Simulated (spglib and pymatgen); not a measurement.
Sm(CoB)2 in I4/mmm

Space group I4/mmm (No. 139); a = 3.5553 Å, b = 3.5553 Å, c = 9.7121 Å, α = 90.00°, β = 90.00°, γ = 90.00°

```json
[
 {"atom": "Sm", "site": "2a", "symmetry": "4/mmm", "x": "0.0000", "y": "0.0000", "z": "0.0000"},
 {"atom": "Co", "site": "4d", "symmetry": "-4m2", "x": "0.0000", "y": "0.5000", "z": "0.2500"},
 {"atom": "B", "site": "4e", "symmetry": "4mm", "x": "0.0000", "y": "0.0000", "z": "0.3392"}
]
```

**Question.** Generate every atomic position in the conventional cell.

**Answer.** 10 atoms, in fractional coordinates:

```tsv
atom	x	y	z
Sm	0.0000	0.0000	0.0000
Sm	0.5000	0.5000	0.5000
Co	0.0000	0.5000	0.2500
Co	0.0000	0.5000	0.7500
Co	0.5000	0.0000	0.2500
Co	0.5000	0.0000	0.7500
B	0.0000	0.0000	0.3392
B	0.0000	0.0000	0.6608
B	0.5000	0.5000	0.1608
B	0.5000	0.5000	0.8392
```

The structure is the DFT-relaxed one (GGA, GGA+U or r2SCAN) of Materials Project entry mp-4073. (spglib and pymatgen; tolerance 0.01 Å.)
